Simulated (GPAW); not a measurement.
# Near-edge structure at the Se K edge of zinc-blende (ZnSe)₁₋ₓ(BeSe)ₓ at x = 0.5, part 3 of 3

Aim: the Se K edge in zinc-blende (ZnSe)₁₋ₓ(BeSe)ₓ at x = 0.5, one member of a composition series.

GPAW 26.7.0; X-ray absorption from dipole matrix elements to empty bands, plane-wave PAW LDA.

So far. Step 5 (Spectrum with XCH, Se atom 4): Main maxima below 26 eV (height): 4.2 eV (1.59) and 18.2 eV (0.81). A K edge sees empty p states on the absorber. Step 5 (Spectrum with XCH, Se atom 4): The energy difference (zero at 12673 eV) isn't read as a photon energy: for so heavy an absorber the terms left out (the hole's spin, the functional's error) amount to tens of eV or more.

## 7. Spectrum with XCH, Zn atom 3

The holes are 7.6 Å apart. The excited electron is kept in the cell, where it fills the lowest empty states and screens the hole. After the field has converged, empty bands are computed with the density fixed and the dipole matrix elements are summed.

The absorber has 1 Se at 2.40 Å, 2 Se at 2.41 Å and 1 Se at 2.43 Å (tetrahedral).

xas.py

```python
import numpy as np
from ase import Atoms
from ase.parallel import parprint, paropen
from gpaw import GPAW, PW, FermiDirac, Mixer, MixerDif, setup_paths
from gpaw.test import gen
setup_paths.insert(0, '.')
gen('Zn', name='fch1s', xcname='LDA', corehole=(1, 0, 1), write_xml=True)
from gpaw.mpi import world
world.barrier()

atoms = Atoms('BeSeZnSeBeSeBeSeBeSeZnSeZnSeZnSe',
    cell=[[0, 5.4035, 5.4035],
     [5.4035, 0, 5.4035],
     [5.4035, 5.4035, 0]],
    scaled_positions=[[0.998464, 0.9988834, 0.0008827],
     [0.1289004, 0.1296976, 0.1103284],
     [0.0017975, 0.0006798, 0.5003547],
     [0.114123, 0.1366685, 0.6380815],
     [0.9996163, 0.4996798, 0.0002753],
     [0.1097476, 0.6292261, 0.1308755],
     [0.0009166, 0.4995898, 0.501518],
     [0.1135691, 0.6135347, 0.6375674],
     [0.4993561, 0.0002257, 0.9982247],
     [0.6359726, 0.1126804, 0.1119694],
     [0.5001196, 0.9985494, 0.4975181],
     [0.618228, 0.117456, 0.6436582],
     [0.4995475, 0.4995887, 0.0021313],
     [0.6368412, 0.6373059, 0.1133811],
     [0.4995688, 0.4998146, 0.4993447],
     [0.6463139, 0.6165309, 0.6184941]],
    pbc=True)
atoms.calc = calc = GPAW(legacy_gpaw=True, mode=PW(400, force_complex_dtype=True), xc='LDA', setups={2: 'fch1s'},
    kpts={'size': (3, 3, 3), 'gamma': True}, occupations=FermiDirac(0.04),
    charge=-1, mixer=Mixer(0.1, 5, 50), maxiter=150,
    convergence={'density': 0.0001, 'eigenstates': 1e-6}, txt='scf.txt')
energy = atoms.get_potential_energy() + calc.get_reference_energy()
ef = calc.get_fermi_level()
out = dict(energy=energy, fermi=ef, forces=atoms.get_forces().tolist())
parprint(f'all-electron energy {energy:.4f} eV, Fermi level {ef:.4f} eV')
ev = np.array([[calc.get_eigenvalues(k, s) for k in range(len(calc.get_ibz_k_points()))] for s in range(calc.get_number_of_spins())])
out['homo'], out['lumo'], out['counts'] = ev[ev < ef].max(), ev[ev > ef].min(), sorted(set((ev < ef).sum((0, 2)).tolist()))
out['filled'] = (ev[:, 0] < ef).sum(1).tolist()

from ase.units import Ha
from gpaw.xas import dipole_matrix_elements
nb = int(calc.get_number_of_electrons() / 2) + 162
top, nb = nb, nb + 8 + nb // 12
nscf = calc.fixed_density(kpts={'size': (4, 4, 4), 'gamma': True}, nbands=nb,
    convergence={'bands': top, 'eigenstates': 5e-3}, maxiter=60, txt='nscf.txt')
cell = atoms.cell.array
ops = [cell.T @ U.T @ np.linalg.inv(cell.T) for U in nscf.wfs.kd.symmetry.op_scc]
filled = [52]  # bands filled in the ground state, by spin
E = np.arange(-6, 30, 0.1)
fwhm = np.interp(E, [4, 25], [1.67, 3.5])
Y, X, zero, highest = 0, 0, 1e9, 1e9
for spin in range(nscf.get_number_of_spins()):
    wfs = nscf.wfs
    mine = wfs.bd.get_slice()  # this rank's bands
    A = dipole_matrix_elements(wfs.setups[2])
    eps = np.zeros((wfs.kd.nibzkpts, nb))
    d = np.zeros((3, A.shape[1], wfs.kd.nibzkpts, nb), complex)
    for kpt in wfs.kpt_u:
        if kpt.s == spin and 2 in kpt.P_ani:
            eps[kpt.k, mine] = kpt.eps_n * Ha
            d[:, :, kpt.k, mine] = (kpt.weight * wfs.nspins / 2) ** 0.5 * np.inner(A, kpt.P_ani[2])
    world.sum(eps)
    world.sum(d)
    T = np.einsum('amkn,bmkn->abkn', d, d.conj()).real
    T = sum(np.einsum('ai,ijkn,bj->abkn', R, T, R) for R in ops) / len(ops)
    empty = np.ones_like(eps, bool) & (np.arange(nb) >= filled[spin])
    zero, highest = min(zero, eps[empty].min()), min(highest, eps[:, top - 1].min())
    lines = [(eps, T, empty)] if spin == 0 else lines + [(eps, T, empty)]
for eps, T, empty in lines:
    f = np.einsum('aakn->akn', T).reshape(3, -1)
    x = eps.ravel() - zero
    w = np.interp(x, E, fwhm) / 2.35482
    g = np.exp(-0.5 * ((E[:, None] - x) / w) ** 2) / (w * (2 * np.pi) ** 0.5)
    Y = Y + (f * empty.ravel()) @ g.T
    X = X + (f * ~empty.ravel()) @ g.T
out.update(E=E.round(2).tolist(), xas=Y.tolist(), xes=X.tolist(), zero=zero, valid=highest - zero, nk=len(eps), nb=nb)
for i in range(0, len(E), 10):
    parprint(f'{E[i]:7.2f}', *(f'{v:10.3e}' for v in Y[:, i]))
import json
with paropen('out.json', 'w') as f:
    json.dump(out, f)
```

Run with:

```sh
$ OMP_NUM_THREADS=1 mpirun -n 4 gpaw python xas.py
```

Numbers of over 12 decimals in the logs are rounded to 6 here.

The log of the run:

```text
Input parameters:
  charge: -1
  convergence: {density: 0.0001,
                eigenstates: 1e-06}
  kpts: {gamma: True,
         size: (3, 3, 3)}
  maxiter: 150
  mixer: {backend: pulay,
          beta: 0.1,
          method: separate,
          nmaxold: 5,
          weight: 50}
  mode: {ecut: 400.0,
         force_complex_dtype: True,
         name: pw}
  occupations: {fixmagmom: False,
[...]
*d    :    -0.035193
--------------------------------

Diagonalizing with gridspacing h=0.050

state   all-electron     PAW
-------------------------------
4s:      -0.603317    -0.603615
4p:      -0.343743    -0.343956
3d:      -1.035193    -1.035651
*f:                   -0.018332
-------------------------------
all-electron energy -715257.3027 eV, Fermi level 6.8875 eV
[...]
28.00  1.538e-07  1.457e-07  1.537e-07
  29.00  1.604e-07  1.535e-07  1.605e-07
[key lines of the parts left out:]
Converged after 14 iterations.
Dipole moment: (-33.803792, -36.405474, -33.736966) |e|*Ang
Free energy:    -75.231418
Fermi level: 6.88745
```

The job ended after 5.2 min (4 MPI ranks of Arm Neoverse V1, shared host; peak memory 0.66 GiB; 21 min of CPU time).

The Zn K spectrum, Zn atom 3, excited-electron core hole (neutral cell) (energy from the bottom of the conduction band, which holds the excited electron; intensity scaled to a mean of 1 over the first 20 eV):

| E (eV) | isotropic | ε ∥ x | ε ∥ y |
| --- | --- | --- | --- |
| -2.0 | 0.00 | 0.00 | 0.00 |
| -1.4 | 0.00 | 0.00 | 0.00 |
| -0.8 | 0.01 | 0.01 | 0.01 |
| -0.2 | 0.04 | 0.03 | 0.04 |
| 0.4 | 0.14 | 0.13 | 0.16 |
| 1.0 | 0.33 | 0.30 | 0.40 |
| 1.6 | 0.59 | 0.54 | 0.70 |
| 2.2 | 0.88 | 0.82 | 1.00 |
| 2.8 | 1.21 | 1.16 | 1.30 |
| 3.4 | 1.56 | 1.53 | 1.59 |
| 4.0 | 1.79 | 1.80 | 1.77 |
| 4.6 | 1.74 | 1.77 | 1.68 |
| 5.2 | 1.51 | 1.53 | 1.45 |
| 5.8 | 1.28 | 1.30 | 1.25 |
| 6.4 | 1.14 | 1.14 | 1.14 |
| 7.0 | 1.07 | 1.07 | 1.09 |
| 7.6 | 1.01 | 1.01 | 1.01 |
| 8.2 | 0.92 | 0.94 | 0.88 |
| 8.8 | 0.84 | 0.87 | 0.78 |
| 9.4 | 0.81 | 0.85 | 0.75 |
| 10.0 | 0.87 | 0.90 | 0.80 |
| 10.6 | 0.99 | 1.02 | 0.93 |
| 11.2 | 1.15 | 1.17 | 1.10 |
| 11.8 | 1.30 | 1.31 | 1.27 |
| 12.4 | 1.37 | 1.37 | 1.37 |
| 13.0 | 1.33 | 1.32 | 1.35 |
| 13.6 | 1.19 | 1.18 | 1.22 |
| 14.2 | 1.03 | 1.02 | 1.05 |
| 14.8 | 0.90 | 0.89 | 0.92 |
| 15.4 | 0.82 | 0.80 | 0.84 |
| 16.0 | 0.75 | 0.74 | 0.79 |
| 16.6 | 0.71 | 0.70 | 0.75 |
| 17.2 | 0.70 | 0.69 | 0.73 |
| 17.8 | 0.72 | 0.71 | 0.74 |
| 18.4 | 0.76 | 0.76 | 0.77 |
| 19.0 | 0.80 | 0.80 | 0.80 |
| 19.6 | 0.80 | 0.80 | 0.80 |
| 20.2 | 0.77 | 0.77 | 0.77 |
| 20.8 | 0.74 | 0.73 | 0.74 |
| 21.4 | 0.72 | 0.72 | 0.73 |
| 22.0 | 0.74 | 0.74 | 0.75 |
| 22.6 | 0.77 | 0.77 | 0.77 |
| 23.2 | 0.80 | 0.80 | 0.80 |
| 23.8 | 0.82 | 0.83 | 0.82 |
| 24.4 | 0.84 | 0.84 | 0.83 |
| 25.0 | 0.84 | 0.84 | 0.83 |
| 25.6 | 0.84 | 0.84 | 0.83 |
| 26.2 | 0.84 | 0.85 | 0.83 |
| 26.8 | 0.85 | 0.85 | 0.83 |
| 27.4 | 0.86 | 0.87 | 0.83 |

Main maxima below 27 eV (height): 4.2 eV (1.81), 12.4 eV (1.37) and 19.4 eV (0.80). 

The total-energy difference is 9673.44 eV. One term is added: -30.82 eV, since the hole is spin-paired here and a spin-polarised one costs that much less in the free atom (computed apart). The photon energy is then 9642.62 eV. The tabulated edge of the element is 9659 eV. The functional leaves an error in such absolute values: in the free atom LDA prices this hole 19.1 eV below PBE (computed apart), and PBE is itself good to a few eV.

## 8. What came out

| Quantity | Value |
| --- | --- |
| absorber and edge | Se K, atom 4 of the ground-state input (counted from 1) |
| surroundings | 2 Be at 2.27 Å and 2 Zn at 2.41 Å (distorted tetrahedral) |
| highest intensity below 24 eV | 4.2 eV above the zero, height 1.59 |

**Reading.** The Se K edge of atom 4, with 2 Be at 2.27 Å and 2 Zn at 2.41 Å (distorted tetrahedral), has its highest intensity of the first 24 eV at 4.2 eV above the zero, 1.6 times the mean level of the first 20 eV (Gaussian full width 2.33 eV up to 4 eV, rising linearly to 3.5 eV at 25 eV). The script folds with a Gaussian, whereas the core hole's own line is a Lorentzian, so the onset is too steep and the first peak too high.

[Banner, clock and machine lines of the logs are left out without a mark of their own.]

[Logs are printed without paths, hosts, clocks, repeated set-up lines and the standing remarks that a program may print on its own settings, such as how far it seeks lower states.]

[Hosts, paths, dates, database ids (printed as entryN), source tags and the programs' standing remarks are cut or masked in the printed files.]

[Lists of maxima count a maximum above −3 eV only where it reaches 4 % of the highest in the window and stands out from its surroundings by 2 % of it (1.5 % where it reaches 55 %); shoulders and weaker maxima are passed over, and of the rest the first, up to two pre-edge ones and the few strongest are named.]
